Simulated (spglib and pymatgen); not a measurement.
**YbZnPb: a form to analyse**

A powder of YbZnPb is hexagonal.

Simulated powder pattern, Fe Kα, λ = 1.93735 Å (kinematic, ideal powder, no thermal factors, no anomalous dispersion; the 18 strongest lines at most, above 1 %, up to 2θ = 90°):

| 2θ (°) | I/Imax (%) |
|---|---|
| 27.21 | 1.9 |
| 29.62 | 2.1 |
| 31.05 | 40 |
| 40.65 | 100 |
| 48.08 | 76 |
| 53.47 | 23 |
| 57.49 | 2.1 |
| 58.35 | 7.7 |
| 61.50 | 6.2 |
| 64.74 | 28 |
| 68.50 | 3.9 |
| 74.73 | 9.3 |
| 78.88 | 7.1 |
| 81.65 | 18 |
| 84.56 | 28 |
| 85.85 | 9.2 |
| 88.02 | 2.2 |
| 89.75 | 15 |

Task: Index the lines and give the lattice centring and cell parameters.

Result: Centring P, a = b = 4.7557 Å, c = 7.5782 Å, α = β = 90.00°, γ = 120.00°. Lines: 27.21° (1 0 -1 0), 29.62° (0002), 31.05° (1 0 -1 1), 40.65° (1 0 -1 2), 48.08° (1 1 -2 0), 53.47° (1 0 -1 3), 57.49° (1 1 -2 2), 58.35° (2 0 -2 1), 61.50° (0004), 64.74° (2 0 -2 2), 68.50° (1 0 -1 4), 74.73° (2 0 -2 3), 78.88° (2 1 -3 1), 81.65° (1 1 -2 4), 84.56° (2 1 -3 2), 85.85° (1 0 -1 5), 88.02° (2 0 -2 4), 89.75° (3 0 -3 0). The structure behind the pattern has space group P6₃mc (No. 186); the lines alone need not fix it.

Structure: Materials Project mp-1077097, relaxed with DFT. Analysis: spglib and pymatgen, 0.01 Å.
